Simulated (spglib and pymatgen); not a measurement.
Space group P6₃/mcm (No. 193); a = 7.1997 Å, b = 7.1997 Å, c = 4.9979 Å, α = 90.00°, β = 90.00°, γ = 120.00°

```tsv
atom	site	symmetry	x	y	z
Mn	6g	m2m	0.2414	0.2414	0.7500
Mn	4d	3.2	0.3333	0.6667	0.0000
Ge	6g	m2m	0.3944	0.3944	0.2500
```

Task: List all atoms of the conventional cell.

Result: 16 atoms, in fractional coordinates:

```csv
atom,x,y,z
Mn,0.0000,0.2414,0.2500
Mn,0.0000,0.7586,0.7500
Mn,0.2414,0.0000,0.2500
Mn,0.2414,0.2414,0.7500
Mn,0.7586,0.0000,0.7500
Mn,0.7586,0.7586,0.2500
Mn,0.3333,0.6667,0.0000
Mn,0.3333,0.6667,0.5000
Mn,0.6667,0.3333,0.0000
Mn,0.6667,0.3333,0.5000
Ge,0.0000,0.3944,0.7500
Ge,0.0000,0.6056,0.2500
Ge,0.3944,0.0000,0.7500
Ge,0.3944,0.3944,0.2500
Ge,0.6056,0.0000,0.2500
Ge,0.6056,0.6056,0.7500
```

Coordinates from mp-617291 of the Materials Project (computed, not measured). (spglib and pymatgen; tolerance 0.01 Å.)
